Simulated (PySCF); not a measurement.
Gas-phase reaction: CO2 + 3 C3H8 ⇌ 2 CH3OCH3 + 2 C3H6 (cyclic)

Method: PySCF energies (xtb for GFN2) plus ideal-gas RRHO corrections (1 bar). The comparison is the NASA 1993 polynomial table, which mixes measured and estimated data. † marks an energy on the PBE0/def2-TZVP geometry and frequencies; other levels use their own. 6-31G* has spherical d functions here. All species are closed-shell singlets. B3LYP is the form with VWN-RPA correlation. The harmonic model lacks anharmonicity and excited electronic states, which grow with temperature; levels with a mode under 35 cm⁻¹ are left out. Internal rotation in C3H8, CH3OCH3 is treated as a harmonic vibration of one conformer, which makes the entropy rough.

ΔH° and ΔS° at 298 K: table 446 kJ, -15 J/K; B3LYP/6-31G* 451 kJ, -18 J/K; B3LYP/def2-TZVP† 453 kJ, -17 J/K; BLYP/def2-TZVP† 464 kJ, -17 J/K; GFN2-xTB 347 kJ, -19 J/K; HF/6-31G* 472 kJ, -15 J/K.

### Question
With the heat capacities included, give log10 K at 800, 1000, 1200, 1600, 1800 K for each.

### Answer
```tsv
T (K)	table	B3LYP/6-31G*	B3LYP/def2-TZVP†	BLYP/def2-TZVP†	GFN2-xTB	HF/6-31G*
800	-30.1	-30.6	-30.6	-31.4	-23.7	-31.8
1000	-24.3	-24.7	-24.7	-25.3	-19.2	-25.7
1200	-20.5	-20.8	-20.8	-21.3	-16.2	-21.7
1600	-15.7	-15.9	-15.9	-16.3	-12.4	-16.6
1800	-14.1	-14.3	-14.3	-14.7	-11.2	-14.9
```
Ten kJ in ΔG° is worth 0.65 decades in K at 800 K and 0.29 at 1800 K. Holding ΔH° and ΔS° at their 298 K values would give -13.7 (table), -14.0 (B3LYP/6-31G*), -14.0 (B3LYP/def2-TZVP†) at 1800 K.
